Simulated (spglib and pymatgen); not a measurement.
DyVO3: one structure

An unreduced description of a crystal follows.

```cif
data_Dy4O12V4
_chemical_formula_sum 'Dy4 O12 V4'
_space_group_name_H-M_alt 'P 1'
_space_group_IT_number 1
_cell_length_a 9.43429
_cell_length_b 9.19225
_cell_length_c 10.79797
_cell_angle_alpha 31.647
_cell_angle_beta 29.107
_cell_angle_gamma 48.989
loop_
_space_group_symop_operation_xyz
  'x, y, z'
loop_
_atom_site_label
_atom_site_type_symbol
_atom_site_fract_x
_atom_site_fract_y
_atom_site_fract_z
_atom_site_occupancy
Dy1 Dy 0.63339 0.43889 0.42782 1
Dy2 Dy 0.63339 0.58033 0.78638 1
Dy3 Dy 0.09363 0.93889 0.46758 1
Dy4 Dy 0.09363 0.08033 0.82614 1
O1 O 0.72617 0.00684 0.57412 1
O2 O 0.61491 0.12644 0.06578 1
O3 O 0.11211 0.01238 0.06858 1
O4 O 0.00085 0.51238 0.67984 1
O5 O 0.72617 0.62644 0.45452 1
O6 O 0.49864 0.05338 0.94808 1
O7 O 0.22838 0.46584 0.30588 1
O8 O 0.61491 0.50684 0.18538 1
O9 O 0.22838 0.55338 0.71834 1
O10 O 0.11211 0.39278 0.18818 1
O11 O 0.49864 0.96584 0.53562 1
O12 O 0.00085 0.89278 0.79944 1
V1 V 0.86351 0.25961 0.12698 1
V2 V 0.86351 0.25961 0.62698 1
V3 V 0.36351 0.75961 0.12698 1
V4 V 0.36351 0.75961 0.62698 1
```

Question: Reduce this cell to its standard setting and name the space group.

Answer: Orthorhombic, point group mmm, Pearson symbol oP20; the primitive cell holds 20 atoms. Sites, in one of the equivalent choices of origin:

Space group Pnma (No. 62); a = 5.6656 Å, b = 7.5437 Å, c = 5.2526 Å, α = β = γ = 90.00°

```tsv
atom	site	symmetry	x	y	z
Dy	4c	.m.	0.0707	0.7500	0.0199
V	4b	-1	0.0000	0.0000	0.5000
O	8d	1	0.1902	0.0570	0.8056
O	4c	.m.	0.0438	0.2500	0.3851
```

Structure: Materials Project mp-22789, relaxed with DFT. By spglib and pymatgen, symprec 0.01 Å.
